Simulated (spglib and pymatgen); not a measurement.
## Y3CuSiS7: a form to analyse

A powder of Y3CuSiS7 is hexagonal.

Simulated powder pattern, Cu Kα, λ = 1.54184 Å (kinematic, ideal powder, no thermal factors, no anomalous dispersion; the 18 strongest lines at most, above 1 %, up to 2θ = 90°):

```
2θ (°)  I/Imax (%)
------  ----------
10.29           67
18.66           30
23.76           40
25.95          100
27.45           42
31.35           42
31.69           34
33.08           73
35.04           43
36.20           89
37.73           88
37.84           28
41.03           59
42.15           84
48.62           41
49.84           40
51.27           31
69.18           29
```

**Question.** What lattice and cell parameters give these lines?

**Answer.** Centring P, a = b = 9.926 Å, c = 5.707 Å, α = β = 90.00°, γ = 120.00°. Lines: 10.29° (1 0 -1 0), 18.66° (1 0 -1 1), 23.76° (1 1 -2 1), 25.95° (2 0 -2 1), 27.45° (1 2 -3 0)+(2 1 -3 0), 31.35° (0002), 31.69° (1 2 -3 1)+(2 1 -3 1), 33.08° (1 0 -1 2), 35.04° (3 0 -3 1), 36.20° (2 2 -4 0), 37.73° (1 3 -4 0)+(3 1 -4 0), 37.84° (2 0 -2 2), 41.03° (3 1 -4 1)+(1 3 -4 1), 42.15° (1 2 -3 2)+(2 1 -3 2), 48.62° (2 2 -4 2), 49.84° (1 3 -4 2)+(3 1 -4 2), 51.27° (1 4 -5 1)+(4 1 -5 1), 69.18° (5 1 -6 2)+(1 5 -6 2). The structure behind the pattern has space group P6₃ (No. 173); the lines alone need not fix it.

Coordinates from mp-561173 of the Materials Project (computed, not measured). By spglib and pymatgen, symprec 0.01 Å.
